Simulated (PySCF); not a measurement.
Gas-phase reaction: ZrOCl2 + H2 + Cl2 → ZrCl4 + H2O

Energies from PySCF (xtb for GFN2), thermal terms from the rigid-rotor harmonic-oscillator model, ideal gas at 1 bar. † marks an energy on the PBE0/def2-TZVP geometry and frequencies; other levels use their own. MP2 freezes the core. All species are closed-shell singlets. B3LYP is the form with VWN-RPA correlation. Zr: scalar-relativistic def2 core potential, no spin-orbit coupling. ZrOCl2: computed as isolated molecules; such fragments, hydroxides, amides, oligomers or adducts are transient or little studied in the gas. MP2 isn't extrapolated to the basis-set limit.

| level | ΔH°(298 K), kJ |
|---|---|
| B3LYP/def2-TZVP† | -474 |
| GFN2-xTB | … |
| MP2/def2-SVP† | -498 |
| PBE/def2-SVP | -479 |
| PBE0/def2-SVP† | … |
| PBE0/def2-TZVP | … |
| r2SCAN/def2-TZVP† | … |
| LDA/def2-TZVP† | -506 |
| ωB97M-V/def2-TZVP† | -492 |
| ωB97X-V/def2-TZVP† | -489 |

### Question
Some entries are withheld; supply them.

### Answer

- GFN2-xTB, ΔH°(298 K), kJ: -550
- PBE0/def2-SVP†, ΔH°(298 K), kJ: -519
- PBE0/def2-TZVP, ΔH°(298 K), kJ: -492
- r2SCAN/def2-TZVP†, ΔH°(298 K), kJ: -496
